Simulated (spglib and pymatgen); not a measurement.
Space group R3m, hexagonal axes (No. 160); a = b = 5.6624 Å, c = 7.2198 Å, α = β = 90.00°, γ = 120.00°

| atom | site | symmetry | x | y | z |
|---|---|---|---|---|---|
| Fe | 3a | 3m | 0.0000 | 0.0000 | 0.9508 |
| Bi | 3a | 3m | 0.0000 | 0.0000 | 0.5292 |
| O | 9b | .m | 0.3501 | 0.1751 | 0.0824 |

In the conventional cell, repeated periodically, the Bi atom at (0.0000, 0.0000, 0.5292) of the first cell is replaced by Sc; no atom relaxes.

### Question
What space group results, and how do the sites split?

### Answer
Trigonal, point group 3m (order 6, from 6), Pearson symbol hP15. (No energy is implied.) Sites in one of the equivalent settings:

Space group P3m1 (No. 156); a = 5.662 Å, b = 5.662 Å, c = 7.220 Å, α = 90.00°, β = 90.00°, γ = 120.00°

```json
[
 {"atom": "Fe", "site": "1b", "symmetry": "3m.", "x": "0.3333", "y": "0.6667", "z": "0.6174"},
 {"atom": "Bi", "site": "1b", "symmetry": "3m.", "x": "0.3333", "y": "0.6667", "z": "0.1959"},
 {"atom": "O", "site": "3d", "symmetry": ".m.", "x": "0.0168", "y": "0.5084", "z": "0.4157"},
 {"atom": "Fe", "site": "1a", "symmetry": "3m.", "x": "0.0000", "y": "0.0000", "z": "0.9508"},
 {"atom": "Sc", "site": "1a", "symmetry": "3m.", "x": "0.0000", "y": "0.0000", "z": "0.5292"},
 {"atom": "O", "site": "3d", "symmetry": ".m.", "x": "0.1583", "y": "0.3165", "z": "0.7491"},
 {"atom": "Fe", "site": "1c", "symmetry": "3m.", "x": "0.6667", "y": "0.3333", "z": "0.2841"},
 {"atom": "Bi", "site": "1c", "symmetry": "3m.", "x": "0.6667", "y": "0.3333", "z": "0.8625"},
 {"atom": "O", "site": "3d", "symmetry": ".m.", "x": "0.3501", "y": "0.1751", "z": "0.0824"}
]
```

The structure is the DFT-relaxed one (GGA, GGA+U or r2SCAN) of Materials Project entry mp-22949. Analysis: spglib and pymatgen, 0.01 Å.
